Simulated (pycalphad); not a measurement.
CALPHAD calculation (pycalphad, COST 507 light-alloy database (1999)), 1 atm. The database dates from 1999; later assessments differ in places, in temperatures and in the compounds included. Diffusion is slow at the low end, where real alloys seldom reach equilibrium.

Molar enthalpy of Ni-2.259Cu (wt.%) in equilibrium (SER reference):

```tsv
T (K)	H (kJ/mol)	phases
1900	72.36	LIQUID
1800	68.07	LIQUID
1750	65.93	LIQUID
1700	46.43	FCC_A1
1650	44.52	FCC_A1
1600	42.64	FCC_A1
1500	38.94	FCC_A1
1400	35.33	FCC_A1
1300	31.82	FCC_A1
1200	28.40	FCC_A1
1100	25.08	FCC_A1
1000	21.84	FCC_A1
900	18.68	FCC_A1
800	15.59	FCC_A1
700	12.54	FCC_A1
600	9.33	FCC_A1
500	5.91	FCC_A1
```

Cooling from 1750 K to 1700 K, across the freezing range, releases 19.5 kJ/mol, or 332 J/g. The slope is 43 J/(mol K) in the liquid and 38 J/(mol K) just below the solidus, where it includes any heat of precipitation. Liquidus 1722 K, solidus 1720 K. Changes were sought between steps of 50 K, so a narrower field can be missed.

FCC_A1 is fcc.
